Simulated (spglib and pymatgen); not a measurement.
**HfFe$_{2}$: one structure**

```yaml
crystal:
  lattice:
    - [0.00000, 3.50941, 3.50941]
    - [3.50941, 0.00000, 3.50941]
    - [3.50941, 3.50941, 0.00000]
  atoms:
    - { symbol: Hf, position: [0.50000, 0.50000, 0.50000] }
    - { symbol: Hf, position: [0.75000, 0.75000, 0.75000] }
    - { symbol: Fe, position: [0.12500, 0.12500, 0.12500] }
    - { symbol: Fe, position: [0.62500, 0.12500, 0.12500] }
    - { symbol: Fe, position: [0.12500, 0.12500, 0.62500] }
    - { symbol: Fe, position: [0.12500, 0.62500, 0.12500] }
```

Question: Give it as an XYZ file.

Answer: 
```xyz
6
Lattice="0.0000 3.5094 3.5094 3.5094 0.0000 3.5094 3.5094 3.5094 0.0000" Properties=species:S:1:pos:R:3 pbc="T T T"
Hf     3.5094     3.5094     3.5094
Hf     5.2641     5.2641     5.2641
Fe     0.8774     0.8774     0.8774
Fe     0.8774     2.6321     2.6321
Fe     2.6321     2.6321     0.8774
Fe     2.6321     0.8774     2.6321
```

Coordinates from mp-333 of the Materials Project (computed, not measured). Worked out with spglib and pymatgen to 0.01 Å.
